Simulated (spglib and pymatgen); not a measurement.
## CeCoSi structure problem

Input:

```yaml
crystal:
  lattice:
    - [4.02433, 0.00000, 0.00000]
    - [0.00000, 4.02433, 0.00000]
    - [0.00000, 0.00000, 6.84343]
  atoms:
    - { symbol: Ce, position: [0.00000, 0.50000, 0.31677] }
    - { symbol: Ce, position: [0.50000, 0.00000, 0.68323] }
    - { symbol: Co, position: [0.00000, 0.00000, 0.00000] }
    - { symbol: Co, position: [0.50000, 0.50000, 0.00000] }
    - { symbol: Si, position: [0.00000, 0.50000, 0.83063] }
    - { symbol: Si, position: [0.50000, 0.00000, 0.16937] }
```

Determine the space group and list the independent atoms.

Tetragonal, point group 4/mmm, Pearson symbol tP6; the primitive cell holds 6 atoms. Sites, in one of the equivalent choices of origin:

Space group P4/nmm, origin choice 1 (No. 129); a = b = 4.024 Å, c = 6.843 Å, α = β = γ = 90.00°

| atom | site | symmetry | x | y | z |
|---|---|---|---|---|---|
| Ce | 2c | 4mm | 0.0000 | 0.5000 | 0.3168 |
| Co | 2a | -4m2 | 0.0000 | 0.0000 | 0.0000 |
| Si | 2c | 4mm | 0.5000 | 0.0000 | 0.1694 |

The structure is the DFT-relaxed one (GGA, GGA+U or r2SCAN) of Materials Project entry mp-1018660. Analysis: spglib and pymatgen, 0.01 Å.
